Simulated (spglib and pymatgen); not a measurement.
Simulated powder pattern, Fe Kα, λ = 1.93735 Å (kinematic, ideal powder, no thermal factors, no anomalous dispersion; the 14 strongest lines at most, above 1 %, up to 2θ = 90°):

| 2θ (°) | I/Imax (%) |
|---|---|
| 38.97 | 7.9 |
| 39.30 | 16 |
| 45.02 | 17 |
| 47.94 | 100 |
| 48.78 | 8.9 |
| 51.57 | 22 |
| 54.99 | 42 |
| 57.85 | 14 |
| 80.89 | 15 |
| 81.37 | 8.5 |
| 81.52 | 6.4 |
| 83.69 | 5.6 |
| 83.92 | 15 |
| 88.58 | 12 |

Task: Pick the candidate that matches the pattern.
A. TaS2, R-3m, hexagonal axes (No. 166), a = b = 3.3834 Å, c = 19.0542 Å, α = β = 90.00°, γ = 120.00°
B. TaGe2, P6₂22 (No. 180), a = b = 4.9748 Å, c = 6.7416 Å, α = β = 90.00°, γ = 120.00°
C. TaS2, P-3m1 (No. 164), a = b = 3.3829 Å, c = 6.1680 Å, α = β = 90.00°, γ = 120.00°
D. Ta5Ge3, I4/mcm (No. 140), a = b = 6.6348 Å, c = 12.0169 Å, α = β = γ = 90.00°

Result: D, Ta5Ge3, I4/mcm (No. 140), a = b = 6.6348 Å, c = 12.0169 Å, α = β = γ = 90.00°

Other candidates: TaS2, DFT-relaxed, Materials Project mp-555037; TaS2, DFT-relaxed, Materials Project mp-1690; TaGe2, DFT-relaxed, Materials Project mp-7558.

Coordinates from mp-17593 of the Materials Project (computed, not measured). By spglib and pymatgen, symprec 0.01 Å.
